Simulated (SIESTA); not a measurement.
SIESTA 5.4.2, DFT, PBE, numerical atomic orbitals DZP, PseudoDojo PBE standard norm-conserving (rewritten from UPF to PSML): HfN, atoms displaced (from the phase in space group 194, mp-1096994), 4 atoms. Basis and mesh were picked for this test and aren't claimed converged.

```
Quantity                                                Result
----------------------------  --------------------------------
cell                          3.13, 3.13, 5.42 Å; 90, 90, 120°
distance to the nearest atom                    2.18 to 2.22 Å
task                                                       scf
k mesh                                                   6×6×4
PAO.BasisSize                                              DZP
PAO.EnergyShift                                        0.01 Ry
MeshCutoff                                              300 Ry
ElectronicTemperature                                    300 K
MaxSCFIterations                                           200
SCF.DM.Tolerance                                        0.0001
Diag.ParallelOverK                                        true
SolutionMethod                                diagon (default)
Diag.Algorithm                    Divide-and-Conquer (default)
SCF.H.Tolerance                             0.001 eV (default)
k-points                                                    89
basis orbitals                                              64
electrons                                                   34
real-space mesh                                       30×30×60
```

Settings of this run: SCF.Mixer.Method = Pulay, SCF.Mixer.Weight = 0.25, SCF.Mixer.History = 2, SCF.Mix.First = true, SCF.Mixer.Restart = 0, SCF.Mix = Hamiltonian, SCF.Mixer.Variant = stable; 2 ranks.

| iteration | FreeEng (eV) | dDmax | dHmax (eV) |
|---|---|---|---|
| 1 | -3631.564306 | 1.690230 | 9.597676 |
| 2 | -3638.996368 | 0.157614 | 3.022388 |
| 3 | -3639.399238 | 0.080812 | 1.459470 |
| 4 | -3639.430325 | 0.029547 | 0.976505 |
| 5 | -3639.444658 | 0.017608 | 0.604742 |
| 6 | -3639.451208 | 0.016154 | 0.391460 |
| 7 | -3639.454456 | 0.014629 | 0.258168 |
| 8 | -3639.455344 | 0.005205 | 0.173254 |
| 9 | -3639.455813 | 0.003589 | 0.106592 |
| 10 | -3639.456029 | 0.003317 | 0.070218 |
| 11 | -3639.456133 | 0.002920 | 0.046321 |
| 12 | -3639.456163 | 0.000993 | 0.031187 |
| 13 | -3639.456179 | 0.000789 | 0.019060 |
| 14 | -3639.456187 | 0.000734 | 0.012742 |
| 15 | -3639.456190 | 0.000613 | 0.008409 |
| 16 | -3639.456191 | 0.000204 | 0.005645 |
| 17 | -3639.456192 | 0.000182 | 0.003445 |
| 18 | -3639.456192 | 0.000172 | 0.002333 |
| 19 | -3639.456192 | 0.000135 | 0.001548 |
| 20 | -3639.456193 | 0.000045 | 0.001031 |
| 21 | -3639.456193 | 0.000044 | 0.000635 |

It converged after 21 SCF iterations.

Question: Which change of one setting makes this cycle converge in far fewer steps?

Answer: One answer among several that fit: SCF.Mixer.History = 6 (10 SCF iterations) or SCF.Mixer.History = 10 (10 SCF iterations), all else kept. The first change moves the result by: energy equal as printed, forces (largest component) 0.074 meV/Å, pressure under 0.001 GPa. Counts are of single runs.
